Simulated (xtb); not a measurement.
xtb input:

```bash
xtb mol.xyz --gfn 2 --sp --chrg -1 --uhf 0
```
mol.xyz:
```
10

Si    -0.27936340    -0.87927088     0.08303752
C     -1.76209318    -1.76207377     0.19333369
C      1.32767342    -1.85383545     0.12136981
Br     0.37158014     0.84836976     1.70972352
Br    -0.19618813     0.40804177    -1.83509368
H     -2.70602073    -1.29246678    -0.06253238
H     -1.83606853    -2.50880836     0.98263885
H      1.37349683    -2.52688373    -0.73629488
H      1.35490974    -2.44950235     1.03778957
H      2.19256806    -1.19149498     0.11560833
```

Problem. What final total energy does it print?

Solution. -16.99055 Eh (GFN2-xTB).

It need not be the lowest isomer of its formula. Whether it binds its extra electron was not tested at this geometry.
